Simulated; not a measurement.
A self-consistent single point of KSrSbWO6 (F-43m, 10 atoms in the cell) with the unnamed code.

Method of the run: PBEsol, default PAW files made with PBE (plane waves; the unnamed code).

```
CELL_PARAMETERS angstrom
      0.00000     4.24810     4.24810
      4.24810     0.00000     4.24810
      4.24810     4.24810     0.00000
ATOMIC_POSITIONS crystal
  K  0.75000 0.75000 0.75000
  Sr 0.25000 0.25000 0.25000
  Sb 0.00000 0.00000 0.00000
  W  0.50000 0.50000 0.50000
  O  0.73172 0.26828 0.26828
  O  0.73172 0.26828 0.73172
  O  0.26828 0.73172 0.73172
  O  0.26828 0.73172 0.26828
  O  0.73172 0.73172 0.26828
  O  0.26828 0.26828 0.73172
```

Reference input (self-consistent single point, DFT, PBE0, plane waves, default PAW files made with PBE): basis.ecutwfc = 30.9 Ry; kpoints.mp_grid.grid = 3 3 3; hamiltonian.xc = pbe0; hamiltonian.pseudopotentials = {kind: paw} (the program's default PAW files); scf.occupations.method = fixed. This run's input differs from it in these lines:

Input for the unnamed code:
```diff
@@ -21,3 +21,3 @@
 hamiltonian:
-  xc: pbe0
+  xc: pbesol
   pseudopotentials: { kind: paw }
```

Output, abridged:

```
SCF iter   1: F=—  HF=-25043.213909 eV  |F-HF|=—  |Δ(HF+E_count)|=         —  Δρ=1.32e-2  dr2=2.44e-1  ethr=1.77e-3  ⟨swp⟩=5.8  Hψ=787  notcnv=0  defer=27
all-band conjugate gradients solve this SCF's bands
preconditioner: auto → Resta (q_TF=auto, 2.468 Å⁻¹)
SCF iter   2: F=—  HF=-25043.155846 eV  |F-HF|=—  |Δ(HF+E_count)|=   5.81e-2  Δρ=4.18e-3  dr2=3.03e-2  ethr=2.91e-4  ⟨swp⟩=2.0  Hψ=323  notcnv=0  defer=29
   [... lines left out ...]
SCF iter   5: F=—  HF=-25043.150387 eV  |F-HF|=—  |Δ(HF+E_count)|=   4.31e-5  Δρ=1.40e-4  dr2=3.79e-5  ethr=8.63e-7  ⟨swp⟩=2.0  Hψ=268  notcnv=0  defer=28
SCF iter   6: F=—  HF=-25043.150510 eV  |F-HF|=—  |Δ(HF+E_count)|=   1.23e-4  Δρ=2.35e-5  dr2=2.32e-6  ethr=4.51e-8  ⟨swp⟩=3.0  Hψ=393  notcnv=0  defer=20
SCF iter   7: F=—  HF=-25043.150509 eV  |F-HF|=—  |Δ(HF+E_count)|=   6.49e-7  Δρ=7.73e-6  dr2=1.83e-7  ethr=2.77e-9  ⟨swp⟩=2.0  Hψ=311  notcnv=0  defer=21
SCF iter   8: F=-25043.150509 eV  HF=-25043.150509 eV  |F-HF|=2.73e-9  |Δ(HF+E_count)|=   6.00e-8  Δρ=2.33e-6  dr2=9.29e-9  ethr=1.19e-10  ⟨swp⟩=15.8  Hψ=1151  notcnv=0
SCF 1 converged in 8 iterations: F = -25043.150509 eV  dr2 = 9.29e-9
Free energy (F): -25043.150509 eV
Internal energy: -25043.150509 eV  (E = F + TS)
E sigma→0 (E₀):  -25043.150509 eV
Fermi energy:    8.599305 eV
--- Forces (eV/Å), atoms counted from 1 ---
  atom   1  K     -0.00000000     0.00000000     0.00000000
  atom   2  Sr    -0.00000000     0.00000000     0.00000000
  atom   3  Sb     0.00000000    -0.00000000     0.00000000
  atom   4  W     -0.00000000     0.00000000    -0.00000000
  atom   5  O      0.97241298     0.00000000     0.00000000
  atom   6  O     -0.00000000    -0.97241298    -0.00000000
  atom   7  O     -0.97241298    -0.00000000     0.00000000
  atom   8  O     -0.00000000     0.97241298     0.00000000
  atom   9  O     -0.00000000    -0.00000000    -0.97241298
  atom  10  O     -0.00000000     0.00000000     0.97241298
--- Stress (GPa, compression-positive) ---
       -9.320058       0.000000      -0.000000
        0.000000      -9.320058       0.000000
       -0.000000       0.000000      -9.320058
  P = ⅓ Tr σ = -9.3201 GPa (-93.201 kbar)
  The stress holds the Pulay correction. Without it, at fixed plane waves, as pw.x and ABINIT print it: P = -9.8216 GPa
```

The run converged in 8 iterations. Against the reference run the pressure goes from -10.08 to -9.32 GPa, the largest force goes from 1.317 to 0.972 eV/Å and the gap on the mesh goes from 2.990 to 1.457 eV.

The starting cell comes from a database of computed structures (which also holds hypothetical and non-ambient phases and stackings), without a prior relaxation at this level. Its lattice was rescaled by a random factor within 2.5 % of one. Spin-orbit coupling is off. With a pressure of about -9 GPa the cell is away from its equilibrium volume at this level. The unnamed code's pressure includes its estimate of the finite-basis (Pulay) stress. Without the estimate this run gives -9.82 GPa.
